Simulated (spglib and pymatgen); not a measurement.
Cs3ZnBr5 structure problem

```
CELL_PARAMETERS angstrom
     -4.84932     4.84932     7.60105
      4.84932    -4.84932     7.60105
      4.84932     4.84932    -7.60105
ATOMIC_POSITIONS crystal
  Cs 0.16087 0.33913 0.50000
  Cs 0.83913 0.66087 0.50000
  Cs 0.33913 0.83913 0.17826
  Cs 0.66087 0.16087 0.82174
  Cs 0.75000 0.75000 0.00000
  Cs 0.25000 0.25000 0.00000
  Zn 0.75000 0.25000 0.50000
  Zn 0.25000 0.75000 0.50000
  Br 0.00000 0.00000 0.00000
  Br 0.50000 0.50000 0.00000
  Br 0.20257 0.98535 0.50000
  Br 0.79743 0.01465 0.50000
  Br 0.98535 0.48535 0.78278
  Br 0.01465 0.51465 0.21722
  Br 0.48535 0.70257 0.50000
  Br 0.51465 0.29743 0.50000
  Br 0.70257 0.20257 0.21722
  Br 0.29743 0.79743 0.78278
```

Q: Compute the reciprocal basis b1, b2, b3 (a_i·b_j = 2π δ_ij).

A: rows in 1/Å:
```
0.0000  0.6478  0.4133
0.6478  0.0000  0.4133
0.6478  0.6478  0.0000
```

Zone volume 0.3469 Å⁻³.

Q: Reduce the Γ-centred 5×5×5 Monkhorst–Pack mesh by symmetry and time reversal: how many points are left?

A: 18 of 125.

Structure: Materials Project mp-1188115, relaxed with DFT. Analysis: spglib and pymatgen, 0.01 Å.
